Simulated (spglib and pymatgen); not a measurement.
```cif
data_Br2Cr2S2
_chemical_formula_sum 'Cr2 S2 Br2'
_space_group_name_H-M_alt 'Pmmn :1'
_space_group_IT_number 59
_space_group_name_Hall 'P 2 2ab -1ab'
_cell_length_a 3.54046
_cell_length_b 4.75547
_cell_length_c 8.39404
_cell_angle_alpha 90.000
_cell_angle_beta 90.000
_cell_angle_gamma 90.000
loop_
_space_group_symop_operation_xyz
  'x, y, z'
  '-x, -y, z'
  'x+1/2, -y+1/2, -z'
  '-x+1/2, y+1/2, -z'
  '-x+1/2, -y+1/2, -z'
  'x+1/2, y+1/2, -z'
  '-x, y, z'
  'x, -y, z'
loop_
_atom_site_label
_atom_site_type_symbol
_atom_site_symmetry_multiplicity
_atom_site_Wyckoff_symbol
_atom_site_fract_x
_atom_site_fract_y
_atom_site_fract_z
_atom_site_occupancy
Cr1 Cr 2 b 0.00000 0.50000 0.12126 1
S1 S 2 a 0.00000 0.00000 0.07050 1
Br1 Br 2 a 0.00000 0.00000 0.66596 1
```

Question: Which lines does a powder of this crystal give with Cu Kα radiation (λ = 1.54184 Å)?

Answer: Simulated powder pattern, Cu Kα, λ = 1.54184 Å (kinematic, ideal powder, no thermal factors, no anomalous dispersion; the 30 strongest lines at most, above 1 %, up to 2θ = 90°):

| 2θ (°) | I/Imax (%) | hkl |
|---|---|---|
| 10.54 | 30 | (001) |
| 21.48 | 100 | (011) |
| 28.36 | 11 | (012) |
| 31.50 | 16 | (110) |
| 31.99 | 6.1 | (003) |
| 33.10 | 85 | (102) |
| 33.31 | 19 | (111) |
| 37.84 | 36 | (020) |
| 41.12 | 10 | (103) |
| 43.11 | 9.1 | (004) |
| 45.51 | 46 | (113) |
| 51.14 | 46 | (122) |
| 51.63 | 14 | (200) |
| 54.67 | 4.2 | (005) |
| 56.55 | 13 | (211) |
| 57.10 | 6.9 | (123) |
| 58.28 | 12 | (015) |
| 58.68 | 6.8 | (024) |
| 59.33 | 5.7 | (031) |
| 65.77 | 13 | (220) |
| 68.41 | 4.1 | (025) |
| 69.46 | 3.9 | (204) |
| 73.72 | 10 | (133) |
| 80.85 | 3.6 | (040) |
| 81.58 | 8.6 | (215) |
| 81.92 | 4.9 | (224) |
| 82.49 | 4.3 | (231) |
| 83.96 | 4.0 | (035) |
| 85.46 | 5.0 | (302) |
| 88.51 | 4.7 | (117) |

Coordinates from mp-22998 of the Materials Project (computed, not measured). By spglib and pymatgen, symprec 0.01 Å.
